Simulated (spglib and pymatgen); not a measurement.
# Al₂Si₂H₄O₉ structure problem

The cell below is in an arbitrary setting: basis, origin, orientation and order of atoms are not standard.

```yaml
crystal:
  lattice:
    - [-7.18838, -7.50552, -9.04709]
    - [5.21298, 0.00000, 0.00000]
    - [0.04295, 0.28071, 9.04709]
  atoms:
    - { symbol: Al, position: [0.98181, 0.01575, 0.57777] }
    - { symbol: Al, position: [0.97895, 0.50556, 0.41064] }
    - { symbol: Al, position: [0.98286, 0.01299, 0.91463] }
    - { symbol: Al, position: [0.98482, 0.52228, 0.08046] }
    - { symbol: H, position: [0.81991, 0.19008, 0.48074] }
    - { symbol: H, position: [0.23869, 0.52984, 0.00930] }
    - { symbol: H, position: [0.23188, 0.51151, 0.64884] }
    - { symbol: H, position: [0.23658, 0.03160, 0.51112] }
    - { symbol: H, position: [0.23828, 0.02467, 0.15800] }
    - { symbol: H, position: [0.83455, 0.71395, 0.99803] }
    - { symbol: H, position: [0.23185, 0.00715, 0.83867] }
    - { symbol: H, position: [0.23946, 0.52779, 0.34071] }
    - { symbol: O, position: [0.11869, 0.89729, 0.07963] }
    - { symbol: O, position: [0.10982, 0.30069, 0.87690] }
    - { symbol: O, position: [0.81974, 0.60460, 0.27480] }
    - { symbol: O, position: [0.10674, 0.87815, 0.67962] }
    - { symbol: O, position: [0.10871, 0.79942, 0.37743] }
    - { symbol: O, position: [0.50385, 0.23892, 0.10613] }
    - { symbol: O, position: [0.50565, 0.44352, 0.37308] }
    - { symbol: O, position: [0.52676, 0.47371, 0.86123] }
    - { symbol: O, position: [0.50460, 0.74150, 0.60602] }
    - { symbol: O, position: [0.82261, 0.10984, 0.77806] }
    - { symbol: O, position: [0.11402, 0.38812, 0.57444] }
    - { symbol: O, position: [0.83446, 0.62173, 0.90453] }
    - { symbol: O, position: [0.52996, 0.97410, 0.36302] }
    - { symbol: O, position: [0.82907, 0.11009, 0.39731] }
    - { symbol: O, position: [0.82276, 0.68184, 0.58762] }
    - { symbol: O, position: [0.50313, 0.94349, 0.86853] }
    - { symbol: O, position: [0.82172, 0.17987, 0.08597] }
    - { symbol: O, position: [0.11144, 0.38840, 0.18359] }
    - { symbol: Si, position: [0.59674, 0.33030, 0.03699] }
    - { symbol: Si, position: [0.60005, 0.34687, 0.36895] }
    - { symbol: Si, position: [0.59885, 0.84718, 0.86766] }
    - { symbol: Si, position: [0.59940, 0.83198, 0.54001] }
```

Question: Reduce this cell to its standard setting and name the space group.

Answer: Triclinic, point group 1, Pearson symbol aP34; the primitive cell holds 34 atoms. Sites, in one of the equivalent choices of origin:

Space group P1 (No. 1); a = 5.213 Å, b = 7.479 Å, c = 9.052 Å, α = 88.21°, β = 89.73°, γ = 75.03°

```tsv
atom	site	symmetry	x	y	z
Al	1a	1	0.3594	0.5428	0.4929
Al	1a	1	0.3556	0.5417	0.8287
Al	1a	1	0.8629	0.5398	0.9926
Al	1a	1	0.8520	0.5457	0.3287
Si	1a	1	0.0590	0.9279	0.3372
Si	1a	1	0.0723	0.9245	0.6659
Si	1a	1	0.5580	0.9252	0.8376
Si	1a	1	0.5738	0.9257	0.1658
H	1a	1	0.2048	0.6901	0.0604
H	1a	1	0.1204	0.2880	0.1715
H	1a	1	0.1007	0.2928	0.5038
H	1a	1	0.1118	0.2863	0.8167
H	1a	1	0.6956	0.7047	0.5578
H	1a	1	0.6166	0.2859	0.6676
H	1a	1	0.6138	0.2851	0.9982
H	1a	1	0.6051	0.2927	0.3139
O	1a	1	0.1103	0.7049	0.3520
O	1a	1	0.1845	0.7018	0.6618
O	1a	1	0.0605	0.0208	0.4993
O	1a	1	0.2724	0.9978	0.2314
O	1a	1	0.2633	0.0190	0.7644
O	1a	1	0.6127	0.7020	0.8524
O	1a	1	0.6836	0.7029	0.1612
O	1a	1	0.5623	0.0200	0.9984
O	1a	1	0.7696	0.9946	0.7300
O	1a	1	0.7658	0.0215	0.2624
O	1a	1	0.1127	0.6901	0.9670
O	1a	1	0.0161	0.4159	0.1657
O	1a	1	0.0968	0.4179	0.4698
O	1a	1	0.1040	0.4059	0.8579
O	1a	1	0.6064	0.6955	0.4652
O	1a	1	0.5163	0.4148	0.6641
O	1a	1	0.6024	0.4132	0.9691
O	1a	1	0.5995	0.4106	0.3574
```

Coordinates from mp-541152 of the Materials Project (computed, not measured). (spglib and pymatgen; tolerance 0.01 Å.)
